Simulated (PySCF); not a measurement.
Gas-phase reaction: Al2F6 + 2 HOF + Al2O + H2O → 4 AlF2OH

Method: PySCF energies (xtb for GFN2) plus ideal-gas RRHO corrections (1 bar). S°(298 K) at PBE0/def2-TZVP differs from the NASA 1993 table for Al2F6 (+7 J/mol/K), Al2O (+6 J/mol/K); whether the harmonic model or the table's entry is off was not settled. † marks an energy on the PBE0/def2-TZVP geometry and frequencies; other levels use their own. MP2 and CCSD(T) freeze the core. 6-31G* has spherical d functions here. All species are closed-shell singlets. B3LYP is the form with VWN-RPA correlation. AlF2OH: computed as isolated molecules; such fragments, hydroxides, amides, oligomers or adducts are transient or little studied in the gas. MP2 isn't extrapolated to the basis-set limit; its ΔH°(298 K) is -1340.7 kJ in def2-SVP and -1442.1 kJ in def2-TZVPP. CCSD(T) isn't extrapolated to the basis-set limit. The harmonic model lacks anharmonicity and excited electronic states, which grow with temperature; levels with a mode under 35 cm⁻¹ are left out. Soft modes under 120 cm⁻¹ make the harmonic entropy rough for Al2F6, Al2O. Warning, large T1 diagnostic: Al2O (CCSD(T)/def2-SVP†).

| level | ΔE electronic, kJ | ΔH°(298 K), kJ | ΔS°(298 K), J/K | ΔG°(600 K), kJ |
|---|---|---|---|---|
| B3LYP/6-31G* | -1204 | -1200 | -97 | -1142 |
| CCSD(T)/def2-SVP† | -1241 | -1238 | -96 | -1181 |
| GFN2-xTB | -1482 | -1480 | -76 | -1435 |
| HF/def2-TZVP† | -1419 | -1416 | -96 | -1359 |
| M06-2X/def2-TZVP† | -1357 | -1354 | -96 | -1297 |
| MP2/def2-SVP† | -1343 | -1341 | -96 | -1284 |
| PBE/def2-SVP | -1193 | -1189 | -93 | -1134 |
| PBE0/def2-QZVP† | -1340 | -1338 | -96 | -1281 |
| PBE0/def2-SVP† | -1248 | -1245 | -96 | -1188 |
| LDA/def2-TZVP† | -1310 | -1307 | -96 | -1250 |
ΔH° is lowest at GFN2-xTB and highest at PBE/def2-SVP. No reference value is set beside these.
